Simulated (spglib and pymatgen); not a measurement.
Space group R-3m, hexagonal axes (No. 166); a = 7.3810 Å, b = 7.3810 Å, c = 10.7451 Å, α = 90.00°, β = 90.00°, γ = 120.00°

| atom | site | symmetry | x | y | z |
|---|---|---|---|---|---|
| Be | 6c | 3m | 0.0000 | 0.0000 | 0.4012 |
| Be | 9e | .2/m | 0.0000 | 0.5000 | 0.0000 |
| Be | 18g | .2 | 0.2947 | 0.2947 | 0.5000 |
| Be | 18h | .m | 0.3280 | 0.1640 | 0.0111 |
| Nb | 6c | 3m | 0.0000 | 0.0000 | 0.1604 |

Question: List the strongest reflections for neutron radiation (λ = 1.5401 Å).

Answer: Simulated powder pattern, neutron, λ = 1.5401 Å (kinematic, ideal powder, no thermal factors, coherent scattering alone; the 30 strongest lines at most, above 1 %, up to 2θ = 90°):

```tsv
2θ (°)	d (Å)	I/Imax (%)	hkl
16.12	5.494	8.5	(1 0 -1 1)
24.09	3.690	8.7	(1 1 -2 0)
34.87	2.570	4.2	(1 1 -2 3)
42.37	2.131	26	(3 0 -3 0)
43.98	2.056	21	(0 2 -2 4)
49.33	1.845	63	(2 2 -4 0)
49.73	1.831	99	(0 3 -3 3)+(3 0 -3 3)
50.77	1.796	12	(2 1 -3 4)
50.93	1.791	40	(0006)
51.16	1.783	20	(2 0 -2 5)
52.24	1.749	5.5	(1 3 -4 1)
56.00	1.640	100	(2 2 -4 3)
57.10	1.611	29	(1 1 -2 6)
57.31	1.606	5.5	(1 2 -3 5)
58.31	1.581	10	(4 0 -4 1)
60.36	1.532	8.2	(0 4 -4 2)
68.35	1.371	3.7	(3 0 -3 6)+(0 3 -3 6)
72.66	1.300	8.4	(4 1 -5 3)+(1 4 -5 3)
72.93	1.296	7.4	(2 1 -3 7)
73.49	1.287	11	(3 2 -5 4)
73.63	1.285	24	(2 2 -4 6)
77.51	1.230	5.1	(3 3 -6 0)
78.95	1.211	13	(2 3 -5 5)
82.88	1.163	31	(3 3 -6 3)
83.68	1.154	6.2	(0 5 -5 4)
85.36	1.136	5.2	(1 1 -2 9)
86.61	1.123	4.8	(1 5 -6 2)
88.15	1.107	3.9	(4 0 -4 7)
88.69	1.102	11	(2 4 -6 4)
88.82	1.100	21	(4 1 -5 6)+(1 4 -5 6)
```

The structure is the DFT-relaxed one (GGA, GGA+U or r2SCAN) of Materials Project entry mp-30441. (spglib and pymatgen; tolerance 0.01 Å.)
